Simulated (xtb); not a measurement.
H$_{2}$I$_{2}$Si, singlet, at a GFN2-xTB geometry; GFN1-xTB (xtb).

Input for xtb:
```
$ xtb mol.xyz --gfn 1 --json

# file mol.xyz
5

Si     0.00263397    -1.21615354     0.04590132
I      2.00783398     0.20206692    -0.01564962
I     -2.00869176     0.19398498     0.00070142
H      0.00918848    -1.93604203     1.30014916
H     -0.00060186    -2.02855865    -1.15051312
```

What the program printed (banner, timings and long lists left out):

```
   ID    Z sym.   atoms
    1   14 Si     1
    2   53 I      2, 3
    3    1 H      4, 5

           -------------------------------------------------
          |                Calculation Setup                |
           -------------------------------------------------

           -------------------------------------------------
          |                 G F N 1 - x T B                 |
           -------------------------------------------------

          ...................................................
          :                      SETUP                      :
          :.................................................:
          :  # basis functions                  34          :
          :  # atomic orbitals                  31          :
          :  # shells                           13          :
          :  # electrons                        20          :
          :  # halogen bonds                     0          :
          :  max. iterations                   250          :
          :  Hamiltonian                  GFN1-xTB          :
          :  restarted?                      false          :
          :  GBSA solvation                  false          :
          :  PC potential                    false          :
          :  electronic temp.          300.0000000     K    :
          :  accuracy                    1.0000000          :
          :  -> integral cutoff          0.2500000E+02      :
          :  -> integral neglect         0.1000000E-07      :
          :  -> SCF convergence          0.1000000E-05 Eh   :
          :  -> wf. convergence          0.2000000E-04 e    :
          :  Broyden damping             0.4000000          :
          :  net charge                          0          :
          :  unpaired electrons                  0          :
          ...................................................

 iter      E             dE          RMSdq      gap      omega  full diag
   1    -10.9107956 -0.109108E+02  0.649E+00    4.89       0.0  T
   2    -10.9701472 -0.593516E-01  0.336E+00    6.27       1.0  T
   3    -10.9949191 -0.247719E-01  0.192E+00    5.67       1.0  T
   4    -10.9980182 -0.309911E-02  0.358E-01    5.79       1.0  T
   5    -10.9982840 -0.265753E-03  0.170E-01    5.88       1.0  T
   6    -10.9985063 -0.222292E-03  0.444E-02    5.83       1.0  T
   7    -10.9985175 -0.112197E-04  0.124E-02    5.84       3.6  T
   8    -10.9985185 -0.106542E-05  0.123E-03    5.84      36.4  T
[...]
         :: total energy             -10.951650443589 Eh    ::
[...]
        13                         -0.1437598              -3.9119
        14                         -0.1247775              -3.3954
        15                         -0.0954848              -2.5983
        16                         -0.0868560              -2.3635
        17                         -0.0689429              -1.8760
        18                         -0.0668402              -1.8188
        19                         -0.0575868              -1.5670
        20                         -0.0540612              -1.4711
        21                         -0.0520510              -1.4164
       ...                                ...                  ...
        31                          1.4927174              40.6189
      -------------------------------------------------------------
                  HL-Gap            0.2146022 Eh            5.8396 eV
             Fermi-level           -0.3037500 Eh           -8.2655 eV

  Mulliken/CM5 charges         n(s)   n(p)   n(d)
     1Si    0.21705 -0.08489   1.233  1.731  0.819
     2I    -0.03361  0.02856   1.985  5.062 -0.014
     3I    -0.03361  0.02856   1.985  5.062 -0.014
     4H    -0.07491  0.01389   1.075  0.000  0.000
     5H    -0.07491  0.01389   1.075  0.000  0.000

Wiberg/Mayer (AO) data.
largest (>0.10) Wiberg bond orders for each atom

 ---------------------------------------------------------------------------
     #   Z sym  total        # sym  WBO       # sym  WBO       # sym  WBO
 ---------------------------------------------------------------------------
     1  14 Si   4.673 --     3 I    1.408     2 I    1.408     5 H    0.929
                             4 H    0.929
     2  53 I    1.486 --     1 Si   1.408
     3  53 I    1.486 --     1 Si   1.408
     4   1 H    0.993 --     1 Si   0.929
     5   1 H    0.993 --     1 Si   0.929
 ---------------------------------------------------------------------------

Topologies differ in total number of bonds
Writing topology from bond orders to xtbtopo.mol

 dipole moment from electron density (au)
     X       Y       Z
   0.0006  -0.2772   0.0105  total (Debye):    0.705

           -------------------------------------------------
          | TOTAL ENERGY              -10.951650443589 Eh   |
          | GRADIENT NORM               0.019820555047 Eh/α |
          | HOMO-LUMO GAP               5.839623723151 eV   |
           -------------------------------------------------

normal termination of xtb
```
